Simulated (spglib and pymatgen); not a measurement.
Space group Pnma (No. 62); a = 6.4383 Å, b = 3.8042 Å, c = 7.3983 Å, α = 90.00°, β = 90.00°, γ = 90.00°

```json
[
 {"atom": "Ta", "site": "4c", "symmetry": ".m.", "x": "0.0255", "y": "0.2500", "z": "0.6618"},
 {"atom": "Si", "site": "4c", "symmetry": ".m.", "x": "0.2705", "y": "0.2500", "z": "0.3741"},
 {"atom": "Pt", "site": "4c", "symmetry": ".m.", "x": "0.1526", "y": "0.2500", "z": "0.0690"}
]
```

The cell is strained by +3 % along [001]; perpendicular directions and fractional coordinates are kept.

Q: Which space group has the crystal after this change?

A: Orthorhombic, point group mmm (order 8, from 8), Pearson symbol oP12. Sites in one of the equivalent settings:

Space group Pnma (No. 62); a = 6.4383 Å, b = 3.8042 Å, c = 7.6203 Å, α = 90.00°, β = 90.00°, γ = 90.00°

```tsv
atom	site	symmetry	x	y	z
Ta	4c	.m.	0.0255	0.2500	0.6618
Si	4c	.m.	0.2705	0.2500	0.3741
Pt	4c	.m.	0.1526	0.2500	0.0690
```

Structure: Materials Project mp-1208554, relaxed with DFT. By spglib and pymatgen, symprec 0.01 Å.
